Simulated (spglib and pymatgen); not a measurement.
Space group Pnma (No. 62); a = 5.857 Å, b = 4.026 Å, c = 21.607 Å, α = β = γ = 90.00°

| atom | site | symmetry | x | y | z |
|---|---|---|---|---|---|
| Ba | 4c | .m. | 0.0199 | 0.2500 | 0.6846 |
| Fe | 4c | .m. | 0.4779 | 0.2500 | 0.3133 |
| Fe | 4c | .m. | 0.4806 | 0.2500 | 0.0532 |
| Pb | 4c | .m. | 0.0108 | 0.2500 | 0.9289 |
| O | 4c | .m. | 0.0594 | 0.2500 | 0.5374 |
| O | 4c | .m. | 0.2141 | 0.2500 | 0.1090 |
| O | 4c | .m. | 0.2333 | 0.2500 | 0.3908 |
| O | 4c | .m. | 0.2284 | 0.2500 | 0.2499 |
| O | 4c | .m. | 0.0204 | 0.2500 | 0.8230 |

### Question
Do the factor-group analysis of the Γ-point phonons.

### Answer
Point group mmm, 36 atoms in the primitive cell, 108 modes. Γ = 18Ag + 9B1g + 18B2g + 9B3g + 9Au + 18B1u + 9B2u + 18B3u. Acoustic: B1u + B2u + B3u. IR active: 17B1u + 8B2u + 17B3u. Raman active: 18Ag + 9B1g + 18B2g + 9B3g. Silent: 9Au. (Labels as in phonopy's character tables, standard setting.)

The structure is the DFT-relaxed one (GGA, GGA+U or r2SCAN) of Materials Project entry mp-1215009. (spglib and pymatgen; tolerance 0.01 Å.)
